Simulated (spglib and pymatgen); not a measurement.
Simulated powder pattern, Co Kα, λ = 1.79026 Å (kinematic, ideal powder, no thermal factors, no anomalous dispersion; the 14 strongest lines at most, above 1 %, up to 2θ = 90°):

```
2θ (°)  I/Imax (%)
------  ----------
15.62           21
18.05           33
31.54          5.6
36.58          8.7
41.08          5.0
45.20           13
48.11           73
52.69          100
55.31           41
56.16           13
59.49           15
61.92           26
83.47           14
85.59           10
```

Q: Pick the candidate that matches the pattern.
A. Tb2Co3Si5, Ibam (No. 72), a = 9.5973 Å, b = 11.3213 Å, c = 5.5514 Å, α = β = γ = 90.00°
B. Sc4Si2Pt7, Pbam (No. 55), a = 6.5097 Å, b = 16.2809 Å, c = 3.9951 Å, α = β = γ = 90.00°
C. Sc6Co16Si7, Fm-3m (No. 225), a = b = c = 11.4102 Å, α = β = γ = 90.00°
D. Sc4Si6Ir7, Im-3m (No. 229), a = b = c = 8.0341 Å, α = β = γ = 90.00°

A: C, Sc6Co16Si7, Fm-3m (No. 225), a = b = c = 11.4102 Å, α = β = γ = 90.00°

Other candidates: Sc4Si6Ir7, DFT-relaxed, Materials Project mp-1189689; Sc4Si2Pt7, DFT-relaxed, Materials Project mp-1193821; Tb2Co3Si5, DFT-relaxed, Materials Project mp-1106079.

Coordinates from mp-1192939 of the Materials Project (computed, not measured). (spglib and pymatgen; tolerance 0.01 Å.)
